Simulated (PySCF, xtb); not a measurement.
C3H7BO2, SMILES COB1CCO1.

GFN2-xTB (xtb) at its own geometry gives an orbital gap of 6.66 eV and a dipole moment of 2.81 D.

Geometry: B3LYP-D3(BJ)/def2-SVP. The structure was generated by enumeration, and PubChem lists no compound with its InChIKey, so it may never have been made. One conformer was computed; it need not be the lowest.

Task: What does PBE/def2-TZVP (PySCF) give? (An estimate is asked for; the answer gives what the named calculation found.)

Result: gap 6.85 eV (levels -6.63 and 0.22 eV), dipole 2.54 D.
